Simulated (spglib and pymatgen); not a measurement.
```yaml
crystal:
  lattice:
    - [-2.05721, 2.05721, 8.78290]
    - [2.05721, -2.05721, 8.78290]
    - [2.05721, 2.05721, -8.78290]
  atoms:
    - { symbol: Sr, position: [0.90710, 0.90710, 0.00000] }
    - { symbol: Sr, position: [0.09290, 0.09290, 0.00000] }
    - { symbol: Mn, position: [0.50000, 0.50000, 0.00000] }
    - { symbol: Cu, position: [0.25000, 0.75000, 0.50000] }
    - { symbol: Cu, position: [0.75000, 0.25000, 0.50000] }
    - { symbol: S, position: [0.67460, 0.67460, 0.00000] }
    - { symbol: S, position: [0.32540, 0.32540, 0.00000] }
    - { symbol: O, position: [0.50000, 0.00000, 0.50000] }
    - { symbol: O, position: [0.00000, 0.50000, 0.50000] }
```

Q: Give the reciprocal lattice vectors (with 2π) and the volume of the Brillouin zone.

A: rows in 1/Å:
```
0.0000  1.5271  0.3577
1.5271  0.0000  0.3577
1.5271  1.5271  0.0000
```

Zone volume 1.668 Å⁻³.

Q: Reduce the Γ-centred 8×8×8 Monkhorst–Pack mesh by symmetry and time reversal: how many points are left?

A: 59 of 512.

Coordinates from mp-551219 of the Materials Project (computed, not measured). By spglib and pymatgen, symprec 0.01 Å.
